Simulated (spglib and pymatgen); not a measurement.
# Ba3GeS5 in Pnma

```cif
data_Ba12Ge4S20
_chemical_formula_sum 'Ba12 Ge4 S20'
_space_group_name_H-M_alt 'Pnma'
_space_group_IT_number 62
_space_group_name_Hall '-P 2ac 2n'
_cell_length_a 12.15399
_cell_length_b 9.63072
_cell_length_c 8.70987
_cell_angle_alpha 90.000
_cell_angle_beta 90.000
_cell_angle_gamma 90.000
loop_
_space_group_symop_operation_xyz
  'x, y, z'
  '-x, -y, -z'
  '-x+1/2, -y, z+1/2'
  'x+1/2, y, -z+1/2'
  'x+1/2, -y+1/2, -z+1/2'
  '-x+1/2, y+1/2, z+1/2'
  '-x, y+1/2, -z'
  'x, -y+1/2, z'
loop_
_atom_site_label
_atom_site_type_symbol
_atom_site_symmetry_multiplicity
_atom_site_Wyckoff_symbol
_atom_site_fract_x
_atom_site_fract_y
_atom_site_fract_z
_atom_site_occupancy
Ba1 Ba 8 d 0.31782 0.01848 0.07699 1
Ba2 Ba 4 c 0.01969 0.75000 0.11322 1
Ge1 Ge 4 c 0.09931 0.25000 0.30557 1
S1 S 8 d 0.05634 0.06095 0.18044 1
S2 S 4 c 0.00251 0.25000 0.51798 1
S3 S 4 c 0.27929 0.25000 0.34957 1
S4 S 4 c 0.23460 0.25000 0.81852 1
```

Decompose the zone-centre vibrations into irreducible representations and say which are IR or Raman active.

Point group mmm, 36 atoms in the primitive cell, 108 modes. Γ = 16Ag + 11B1g + 16B2g + 11B3g + 11Au + 16B1u + 11B2u + 16B3u. Acoustic: B1u + B2u + B3u. IR active: 15B1u + 10B2u + 15B3u. Raman active: 16Ag + 11B1g + 16B2g + 11B3g. Silent: 11Au. (Labels as in phonopy's character tables, standard setting.)

State what symmetry allows for the dielectric, piezoelectric and elastic tensors.


| Property | Result |
|---|---|
| Point group | mmm |
| Centre of inversion | yes |
| Chiral (Sohncke) group | no |
| Spontaneous polarisation | forbidden |
| Dielectric tensor | 3 independent; non-zero ε11, ε22, ε33 |
| Piezoelectric tensor | all zero |
| Elastic tensor | 9 independent; non-zero C11, C12, C13, C22, C23, C33, C44, C55, C66 |

(Cartesian frame: a along x, b in the xy plane; Voigt indices.)

The structure is the DFT-relaxed one (GGA, GGA+U or r2SCAN) of Materials Project entry mp-1200759. (spglib and pymatgen; tolerance 0.01 Å.)
